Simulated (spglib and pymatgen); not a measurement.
# TbHg$_{2}$ structure problem

A powder of TbHg₂ is trigonal.

Simulated powder pattern, Cu Kα, λ = 1.54184 Å (kinematic, ideal powder, no thermal factors, no anomalous dispersion; the 18 strongest lines at most, above 1 %, up to 2θ = 90°):

```json
[
 {"2θ (°)": "20.63", "I/Imax (%)": "2.1"},
 {"2θ (°)": "25.69", "I/Imax (%)": "14"},
 {"2θ (°)": "33.18", "I/Imax (%)": "100"},
 {"2θ (°)": "36.14", "I/Imax (%)": "96"},
 {"2θ (°)": "44.87", "I/Imax (%)": "20"},
 {"2θ (°)": "49.87", "I/Imax (%)": "32"},
 {"2θ (°)": "52.80", "I/Imax (%)": "11"},
 {"2θ (°)": "63.12", "I/Imax (%)": "32"},
 {"2θ (°)": "65.00", "I/Imax (%)": "18"},
 {"2θ (°)": "65.66", "I/Imax (%)": "34"},
 {"2θ (°)": "71.11", "I/Imax (%)": "5.3"},
 {"2θ (°)": "76.69", "I/Imax (%)": "11"},
 {"2θ (°)": "82.45", "I/Imax (%)": "3.7"},
 {"2θ (°)": "86.15", "I/Imax (%)": "14"},
 {"2θ (°)": "87.36", "I/Imax (%)": "7.1"},
 {"2θ (°)": "88.44", "I/Imax (%)": "16"}
]
```

### Question
Index the lines and give the lattice centring and cell parameters.

### Answer
Centring P, a = b = 4.9704 Å, c = 3.4675 Å, α = β = 90.00°, γ = 120.00°. Lines: 20.63° (1 0 -1 0), 25.69° (0001), 33.18° (1 0 -1 1)+(0 1 -1 1), 36.14° (1 1 -2 0), 44.87° (1 1 -2 1), 49.87° (0 2 -2 1)+(2 0 -2 1), 52.80° (0002), 63.12° (2 1 -3 1)+(1 2 -3 1), 65.00° (3 0 -3 0), 65.66° (1 1 -2 2), 71.11° (3 0 -3 1)+(0 3 -3 1), 76.69° (2 2 -4 0), 82.45° (2 2 -4 1), 86.15° (1 3 -4 1)+(3 1 -4 1), 87.36° (1 0 -1 3)+(0 1 -1 3), 88.44° (3 0 -3 2)+(0 3 -3 2). The structure behind the pattern has space group P-3m1 (No. 164); the lines alone need not fix it.

The structure is the DFT-relaxed one (GGA, GGA+U or r2SCAN) of Materials Project entry mp-1206728. (spglib and pymatgen; tolerance 0.01 Å.)
